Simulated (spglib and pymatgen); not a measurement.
A powder of Rb$_{2}$SbBr$_{6}$ is cubic.

Simulated powder pattern, Cu Kα1, λ = 1.54056 Å (kinematic, ideal powder, no thermal factors, no anomalous dispersion; the 18 strongest lines at most, above 1 %, up to 2θ = 90°):

```json
[
 {"2θ (°)": "14.25", "I/Imax (%)": "25"},
 {"2θ (°)": "16.47", "I/Imax (%)": "12"},
 {"2θ (°)": "23.37", "I/Imax (%)": "13"},
 {"2θ (°)": "27.47", "I/Imax (%)": "16"},
 {"2θ (°)": "28.72", "I/Imax (%)": "95"},
 {"2θ (°)": "33.28", "I/Imax (%)": "100"},
 {"2θ (°)": "36.37", "I/Imax (%)": "7.3"},
 {"2θ (°)": "37.35", "I/Imax (%)": "5.8"},
 {"2θ (°)": "41.07", "I/Imax (%)": "6.2"},
 {"2θ (°)": "43.68", "I/Imax (%)": "5.9"},
 {"2θ (°)": "47.78", "I/Imax (%)": "71"},
 {"2θ (°)": "50.12", "I/Imax (%)": "5.9"},
 {"2θ (°)": "56.71", "I/Imax (%)": "40"},
 {"2θ (°)": "59.48", "I/Imax (%)": "24"},
 {"2θ (°)": "69.89", "I/Imax (%)": "11"},
 {"2θ (°)": "77.24", "I/Imax (%)": "16"},
 {"2θ (°)": "79.64", "I/Imax (%)": "31"},
 {"2θ (°)": "89.09", "I/Imax (%)": "25"}
]
```

**Question.** Assign Miller indices and find the cell.

**Answer.** With 1/d² = (h² + k² + l²)/a², the values of sin²θ stand in the ratios 3 : 4 : 8 : 11 : 12 : 16 : 19 : 20 : 24 : 27 : 32 : 35 : 44 : 48 : 64 : 76 : 80 : 96. Centring F, a = b = c = 10.7588 Å, α = β = γ = 90.00°. Lines: 14.25° (111), 16.47° (200), 23.37° (220), 27.47° (311), 28.72° (222), 33.28° (400), 36.37° (331), 37.35° (420), 41.07° (422), 43.68° (511)+(333), 47.78° (440), 50.12° (531), 56.71° (622), 59.48° (444), 69.89° (800), 77.24° (662), 79.64° (840), 89.09° (844). The structure behind the pattern has space group Fm-3m (No. 225); the lines alone need not fix it.

The structure is the DFT-relaxed one (GGA, GGA+U or r2SCAN) of Materials Project entry mp-866668. (spglib and pymatgen; tolerance 0.01 Å.)
